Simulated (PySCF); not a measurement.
Gas-phase reaction: borazine + 3 BH ⇌ 6 B + 3 NH3

Computed with PySCF and rigid-rotor harmonic-oscillator thermochemistry at 1 bar. † marks an energy on the PBE0/def2-TZVP geometry and frequencies; other levels use their own. 6-31G* has spherical d functions here. Open shells (unrestricted): B (multiplicity 2, electronic degeneracy 6); the rest are closed-shell singlets. Spin-orbit splitting is ignored; it lowers the true energy and changes the entropy of B. B3LYP is the form with VWN-RPA correlation. The harmonic model lacks anharmonicity and excited electronic states, which grow with temperature; levels with a mode under 35 cm⁻¹ are left out.

ΔH° and ΔS° at 298 K: B3LYP/def2-TZVP† 2455 kJ, 696 J/K; HF/6-31G* 2164 kJ, 698 J/K; HF/def2-TZVP† 2081 kJ, 696 J/K.

**Question.** With the heat capacities included, give log10 K (1 bar) at 600, 1400, 1600, 1800, 2000 K from B3LYP/def2-TZVP†, HF/6-31G*, HF/def2-TZVP†.

**Answer.** 
```json
[
 {"T (K)": "600", "B3LYP/def2-TZVP†": "-177.1", "HF/6-31G*": "-151.7", "HF/def2-TZVP†": "-144.6"},
 {"T (K)": "1400", "B3LYP/def2-TZVP†": "-54.9", "HF/6-31G*": "-43.9", "HF/def2-TZVP†": "-41.0"},
 {"T (K)": "1600", "B3LYP/def2-TZVP†": "-43.5", "HF/6-31G*": "-33.9", "HF/def2-TZVP†": "-31.3"},
 {"T (K)": "1800", "B3LYP/def2-TZVP†": "-34.7", "HF/6-31G*": "-26.1", "HF/def2-TZVP†": "-23.9"},
 {"T (K)": "2000", "B3LYP/def2-TZVP†": "-27.6", "HF/6-31G*": "-19.9", "HF/def2-TZVP†": "-17.9"}
]
```
